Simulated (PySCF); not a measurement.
Gas-phase reaction: 4 AlH3 + N2H2 → 2 AlH3.NH3 + 2 AlH

Computed with PySCF (xtb for GFN2) and rigid-rotor harmonic-oscillator thermochemistry at 1 bar. † marks an energy on the PBE0/def2-TZVP geometry and frequencies; other levels use their own. MP2 freezes the core. All species are closed-shell singlets. B3LYP is the form with VWN-RPA correlation. Adducts (AlH3.NH3) have no counterpoise correction, and HF, PBE, BLYP, B3LYP and PBE0 lack dispersion. AlH3, AlH3.NH3: computed as isolated molecules; such fragments, hydroxides, amides, oligomers or adducts are transient or little studied in the gas. MP2 isn't extrapolated to the basis-set limit; its ΔH°(298 K) is -270.2 kJ in def2-SVP and -275.5 kJ in def2-TZVPP. The harmonic model lacks anharmonicity and excited electronic states, which grow with temperature; levels with a mode under 35 cm⁻¹ are left out.

ΔH° and ΔS° at 298 K: B3LYP/def2-TZVP† -250 kJ, -132 J/K; BLYP/def2-TZVP† -230 kJ, -132 J/K; GFN2-xTB 82 kJ, -110 J/K; HF/def2-TZVP† -238 kJ, -132 J/K; MP2/def2-SVP† -270 kJ, -132 J/K.

Q: With the heat capacities included, give log10 K (1 bar) at 500, 600, 800, 1000, 1200 K from B3LYP/def2-TZVP†, BLYP/def2-TZVP†, GFN2-xTB, HF/def2-TZVP†, MP2/def2-SVP†.

A: 
```csv
T (K),B3LYP/def2-TZVP†,BLYP/def2-TZVP†,GFN2-xTB,HF/def2-TZVP†,MP2/def2-SVP†
500,19.2,17.2,-14.2,18.1,21.4
600,14.9,13.2,-12.7,13.9,16.7
800,9.6,8.3,-10.7,8.9,10.9
1000,6.4,5.4,-9.5,5.8,7.5
1200,4.3,3.5,-8.7,3.8,5.2
```
